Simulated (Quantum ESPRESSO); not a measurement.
An isovalent swap in K3BrO: field gradients

Host, cell and atoms relaxed with PBE and no dispersion term (field gradients by the PAW reconstruction of the field gradient on a scalar-relativistic PBE ground state (a modified build of Quantum ESPRESSO, JTH datasets), 22.5 Ha, k-mesh 4×4×4 through Γ):

```json
[
 {"site": "K (atoms 1, 2, 3)", "site symmetry": "4/mmm", "Vzz (10²¹ V/m²)": "-8.52", "η_Q": "0.00", "∣C_Q∣ (MHz)": "12.1 (³⁹K)"},
 {"site": "Br (atom 4)", "site symmetry": "m-3m", "Vzz (10²¹ V/m²)": "0", "η_Q": "–", "∣C_Q∣ (MHz)": "0 (⁷⁹Br)"},
 {"site": "O (atom 5)", "site symmetry": "m-3m", "Vzz (10²¹ V/m²)": "0", "η_Q": "–", "∣C_Q∣ (MHz)": "0 (¹⁷O)"}
]
```

Its cell: a = 5.276 Å, b = 5.276 Å, c = 5.276 Å, α = 90.00°, β = 90.00°, γ = 90.00°.

Changed cell (atom 1 is the new one; 30 Ha, k-mesh 5×5×5 through Γ):

```
K2NaBrO
1.0
    5.36867     0.00000     0.00000
    0.00000     5.36867     0.00000
    0.00000     0.00000     4.52448
Na K Br O
1 2 1 1
Direct
  0.00000   0.00000   0.50000
  0.50000   0.00000   0.00000
  0.00000   0.50000   0.00000
  0.50000   0.50000   0.50000
  0.00000   0.00000   0.00000
```
The cell was made here from a computed Materials Project entry: one of 3 K replaced by Na, cell and atoms relaxed (PBE without dispersion, pw.x of Quantum ESPRESSO, symmetry kept). The parent is K3BrO in Pm-3m; whether this form has been observed was not checked. The swapped cell is a model, not a known phase. Stability against distortions was not tested.

Quadrupole moments taken as inputs (sizes, barn, from the tables of PySCF and pymatgen): ³⁹K 0.0585, ⁷⁹Br 0.313, ¹⁷O 0.0256, ²³Na 0.104.

Principal values are ordered |Vxx| ≤ |Vyy| ≤ |Vzz|, η = (Vxx − Vyy)/Vzz, and C_Q = eQVzz/h is given by its size. Cores are frozen. Against all-electron runs on small test molecules, this scheme's |Vzz| missed by +10 % on K, −5 % on Br, −2 to +6 % on O. Na had no test against all-electron runs.

**Question.** What do the sites of the changed cell show?

**Answer.** 
| site | distance to atom 1 (Å) | Vzz (10²¹ V/m²) | η_Q | ∣C_Q∣ (MHz) |
|---|---|---|---|---|
| Na (atom 1) | – | -5.07 | 0.00 | 12.7 |
| K (atoms 2, 3) | 3.51 | -6.73 | 0.18 | 9.52 |
| Br (atom 4) | 3.80 | -2.78 | 0.00 | 21.0 |
| O (atom 5) | 2.26 | 2.84 | 0.00 | 1.76 |
The swap repeats in every cell, so this is an ordered compound and not a dilute impurity.
